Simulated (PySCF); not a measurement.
Gas-phase reaction: 3 SiCl3 + 2 SiH4 + SiH = 3 H3SiSiCl3

Energies from PySCF (xtb for GFN2), thermal terms from the rigid-rotor harmonic-oscillator model, ideal gas at 1 bar. † marks an energy on the PBE0/def2-TZVP geometry and frequencies; other levels use their own. MP2 and CCSD(T) freeze the core. 6-31G* has spherical d functions here. Open shells (unrestricted): SiCl3 (multiplicity 2), SiH (multiplicity 2, electronic degeneracy 4); the rest are closed-shell singlets. GFN2 has no spin-polarisation term. Spin-orbit splitting is ignored; it lowers the true energy and changes the entropy of SiH. H3SiSiCl3: computed as isolated molecules; such fragments, hydroxides, amides, oligomers or adducts are transient or little studied in the gas. MP2 isn't extrapolated to the basis-set limit; its ΔH°(298 K) is -783.5 kJ in def2-SVP and -822.3 kJ in def2-TZVPP. CCSD(T) isn't extrapolated to the basis-set limit. The harmonic model lacks anharmonicity and excited electronic states, which grow with temperature; levels with a mode under 35 cm⁻¹ are left out. Internal rotation in H3SiSiCl3 is treated as a harmonic vibration of one conformer, which makes the entropy rough.

```csv
level,"ΔE electronic, kJ","ΔH°(298 K), kJ","ΔS°(298 K), J/K","ΔG°(2000 K), kJ"
CCSD(T)/def2-SVP†,-781,-760,-438,35
GFN2-xTB,-774,-753,-400,-36
HF/6-31G*,-638,-614,-451,211
MP2/def2-TZVPP†,-843,-822,-438,-27
PBE/def2-TZVP†,-785,-764,-438,32
PBE0/def2-QZVP†,-802,-781,-438,15
PBE0/def2-SVP†,-816,-795,-438,1
PBE0/def2-TZVP,-805,-784,-438,11
r2SCAN/def2-TZVP†,-799,-779,-438,17
LDA/def2-TZVP†,-914,-893,-438,-97
ωB97X-V/def2-TZVP†,-861,-841,-438,-45
```
ΔH° is lowest at LDA/def2-TZVP† and highest at HF/6-31G*. No reference value is set beside these.
